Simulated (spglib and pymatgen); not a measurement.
## LaPt₂ in Fd-3m

```cif
data_La8Pt16
_chemical_formula_sum 'La8 Pt16'
_space_group_name_H-M_alt 'Fd-3m :1'
_space_group_IT_number 227
_space_group_name_Hall 'F 4d 2 3 -1d'
_cell_length_a 7.82401
_cell_length_b 7.82401
_cell_length_c 7.82401
_cell_angle_alpha 90.000
_cell_angle_beta 90.000
_cell_angle_gamma 90.000
loop_
_atom_site_label
_atom_site_type_symbol
_atom_site_symmetry_multiplicity
_atom_site_Wyckoff_symbol
_atom_site_fract_x
_atom_site_fract_y
_atom_site_fract_z
_atom_site_occupancy
La1 La 8 b 0.50000 0.50000 0.50000 1
Pt1 Pt 16 c 0.12500 0.12500 0.12500 1
```

**Question.** How many optical modes are there at Γ, of which symmetry, and which show in IR and Raman spectra?

**Answer.** Point group m-3m, 6 atoms in the primitive cell, 18 modes. Γ = T2g + A2u + Eu + 3T1u + T2u. Acoustic: T1u. IR active: 2T1u. Raman active: T2g. Silent: A2u + Eu + T2u. (Labels as in phonopy's character tables, standard setting.)

Structure: Materials Project mp-912, relaxed with DFT. Analysis: spglib and pymatgen, 0.01 Å.
